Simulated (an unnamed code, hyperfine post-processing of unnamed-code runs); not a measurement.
# A contact shift by hand: 121Sb in LiFeSbO4

A spin-polarised calculation (DFT, PBEsol+U, plane-wave PAW, default files (PAW set soft_2), collinear spin, scalar-relativistic; the unnamed code) with all Fe moments parallel (S = 2 each) puts a spin density ρ↑ − ρ↓ of -1.281 e/Å³, counted along the moments, at one Sb nucleus (4 Fe through links of 93 to 100° (8)). Take g = 2, spin-only moments and Θ = 0 K (a pure Curie law); γ/2π of 121Sb is 10.2554 MHz/T.

**Task.** Find the contact field, the hyperfine constant and the contact shift at 320 K and 290 K, supposing that the crystal is a paramagnet with these local moments at both.

1. A spin density ρ_s carries a moment density μB ρ_s, and the contact field is B_c = (2μ₀/3) μB ρ_s. For 1 e/Å³ that is 7.769 T, so B_c = -9.952 T.

2. With H = A S·I summed over the ions, A = γB_c/(2πS) = 10.2554 × −9.952 / 2 = -51.0 MHz.

3. In a field B0 the paramagnet reaches only a fraction of saturation, M/M_sat = g μB (S + 1) B0 / [3 k_B (T − Θ)]. At 320 K this is 4.1982e-03 per tesla, or 2.96 % at 7.05 T.

4. The shift is that fraction of B_c over B0, so B0 drops out: δ = -9.952 × 4.1982e-03 × 10⁶ = -41800 ppm at 320 K.

5. At 290 K it scales by (320 − Θ)/(290 − Θ) = 1.103, to -46100 ppm.

6. The sign says that the spin at the nucleus is opposite to the Fe moments, as where spin polarisation outweighs delocalisation. Over this level and the 1 other of the session's ladder with the same moment and an open gap (any hybrids aside), the field runs from -32.6 to -9.96 T. Orbital and pseudocontact parts are not included.

Wall times in the study that this comes from, which may hold more runs than are used here (unnamed code, LiFeSbO4, 14 atoms, k-mesh 5×5×5), all on 4 threads of Arm Neoverse N1, shared host:

| run | level | cutoff | runs | wall time |
| --- | --- | --- | --- | --- |
| relaxation of atoms and fields at the nuclei | PBEsol+U, spin-polarised | 420 eV | 1 | 96 s |
| SCF and fields at the nuclei | PBEsol+U, spin-polarised | 420 eV | 2 | 68 to 70 s each |
| SCF and fields at the nuclei | r2SCAN+U, spin-polarised | 500 eV | 1 | 99 s |
| SCF and fields at the nuclei | PBEsol, spin-polarised | 420 eV | 1 | 42 s |
| SCF and fields at the nuclei (altered settings) | PBEsol+U, spin-polarised | 420 eV | 1 | 23 s |
| SCF and fields at the nuclei (altered settings) | PBEsol+U, spin-polarised | 200 eV | 1 | 18 s |

[Hosts, paths, dates, database ids (printed as entryN), source tags and the programs' standing remarks are cut or masked in the printed files.]
